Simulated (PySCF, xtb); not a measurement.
CH6Si2, neutral, multiplicity 1. Atoms are numbered in the order given.

```xyz
9

Si     1.0670     0.2301     0.2679
C      0.0590     1.8376     0.0633
H     -0.9875     1.8000     0.4099
H      0.0122     1.9981    -1.0342
H      0.5599     2.7164     0.4979
Si    -0.7954    -1.1708    -0.2243
H     -0.4691    -2.5953    -0.5359
H     -1.6272    -0.6188    -1.3422
H     -1.6437    -1.1556     1.0148
```
Charge 0, spin multiplicity 1.

Geometry optimised at ωB97X-D3(BJ)/def2-SVP.

Level of theory: PySCF 2.14.0 with IEF-PCM-B3LYP/def2-SVP.

The values are the electrostatic part of the solvation free energy, E(continuum) − E(gas) at the gas-phase geometry, in a cavity of scaled van der Waals radii (PySCF's table); cavitation and dispersion terms are not included. In vacuum the orbital gap is 2.94 eV. The dipole moment in vacuum is 1.15 D.

Computed values in water (ε = 78.36), dimethylsulfoxide (ε = 46.83), dichloromethane (ε = 8.93):
```csv
solvent,ε,ΔG(elec) (kcal/mol),dipole (D),gap (eV)
water,78.36,-2.2,1.55,3.10
dimethylsulfoxide,46.83,-2.1,1.55,3.10
dichloromethane,8.93,-1.8,1.49,3.08
```

For comparison, GFN2-xTB/ALPB(water) (xtb, at the GFN2-xTB geometry, all terms of that model) gives -1.1 kcal/mol.
